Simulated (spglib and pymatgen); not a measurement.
Space group P6₃ (No. 173); a = 9.8694 Å, b = 9.8694 Å, c = 6.2016 Å, α = 90.00°, β = 90.00°, γ = 120.00°

| atom | site | symmetry | x | y | z |
|---|---|---|---|---|---|
| Nd | 6c | 1 | 0.1526 | 0.3739 | 0.1802 |
| Ga | 2b | 3.. | 0.6667 | 0.3333 | 0.1055 |
| Ni | 2a | 3.. | 0.0000 | 0.0000 | 0.4927 |
| S | 6c | 1 | 0.0897 | 0.5693 | 0.4558 |
| S | 2b | 3.. | 0.6667 | 0.3333 | 0.4701 |
| S | 6c | 1 | 0.2259 | 0.1321 | 0.2554 |

Question: Can this crystal be polar, piezoelectric or chiral, and how many independent tensor components has it?

Answer: 
```
Quantity                                                                                Value
------------------------  -------------------------------------------------------------------
Point group                                                                                 6
Centre of inversion                                                                        no
Chiral (Sohncke) group                                                                    yes
Spontaneous polarisation                                                allowed, components z
Dielectric tensor                                       2 independent; non-zero ε11, ε22, ε33
Piezoelectric tensor                4 independent; non-zero d14, d15, d24, d25, d31, d32, d33
Elastic tensor            5 independent; non-zero C11, C12, C13, C22, C23, C33, C44, C55, C66
```

(Cartesian frame: a along x, b in the xy plane; Voigt indices.)

Structure: Materials Project mp-1191831, relaxed with DFT. By spglib and pymatgen, symprec 0.01 Å.
